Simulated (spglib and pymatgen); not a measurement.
## K$_{2}$VCuS$_{4}$ in Fddd

```cif
data_Cu8K16S32V8
_chemical_formula_sum 'K16 V8 Cu8 S32'
_space_group_name_H-M_alt 'Fddd :1'
_space_group_IT_number 70
_space_group_name_Hall 'F 2 2 -1d'
_cell_length_a 5.42875
_cell_length_b 13.11997
_cell_length_c 22.99642
_cell_angle_alpha 90.000
_cell_angle_beta 90.000
_cell_angle_gamma 90.000
loop_
_space_group_symop_operation_xyz
  'x, y, z'
  '-x, -y, z'
  'x, -y, -z'
  '-x, y, -z'
  '-x+1/4, -y+1/4, -z+1/4'
  'x+1/4, y+1/4, -z+1/4'
  '-x+1/4, y+1/4, z+1/4'
  'x+1/4, -y+1/4, z+1/4'
  'x, y+1/2, z+1/2'
  '-x, -y+1/2, z+1/2'
  'x, -y+1/2, -z+1/2'
  '-x, y+1/2, -z+1/2'
  '-x+1/4, -y+3/4, -z+3/4'
  'x+1/4, y+3/4, -z+3/4'
  '-x+1/4, y+3/4, z+3/4'
  'x+1/4, -y+3/4, z+3/4'
  'x+1/2, y, z+1/2'
  '-x+1/2, -y, z+1/2'
  'x+1/2, -y, -z+1/2'
  '-x+1/2, y, -z+1/2'
  '-x+3/4, -y+1/4, -z+3/4'
  'x+3/4, y+1/4, -z+3/4'
  '-x+3/4, y+1/4, z+3/4'
  'x+3/4, -y+1/4, z+3/4'
  'x+1/2, y+1/2, z'
  '-x+1/2, -y+1/2, z'
  'x+1/2, -y+1/2, -z'
  '-x+1/2, y+1/2, -z'
  '-x+3/4, -y+3/4, -z+1/4'
  'x+3/4, y+3/4, -z+1/4'
  '-x+3/4, y+3/4, z+1/4'
  'x+3/4, -y+3/4, z+1/4'
loop_
_atom_site_label
_atom_site_type_symbol
_atom_site_symmetry_multiplicity
_atom_site_Wyckoff_symbol
_atom_site_fract_x
_atom_site_fract_y
_atom_site_fract_z
_atom_site_occupancy
K1 K 16 g 0.00000 0.00000 0.32119 1
V1 V 8 b 0.50000 0.50000 0.50000 1
Cu1 Cu 8 a 0.00000 0.00000 0.00000 1
S1 S 32 h 0.26922 0.09688 0.05443 1
```

Do the factor-group analysis of the Γ-point phonons.

Point group mmm, 16 atoms in the primitive cell, 48 modes. Γ = 4Ag + 6B1g + 7B2g + 7B3g + 4Au + 6B1u + 7B2u + 7B3u. Acoustic: B1u + B2u + B3u. IR active: 5B1u + 6B2u + 6B3u. Raman active: 4Ag + 6B1g + 7B2g + 7B3g. Silent: 4Au. (Labels as in phonopy's character tables, standard setting.)

The structure is the DFT-relaxed one (GGA, GGA+U or r2SCAN) of Materials Project entry mp-15147. (spglib and pymatgen; tolerance 0.01 Å.)
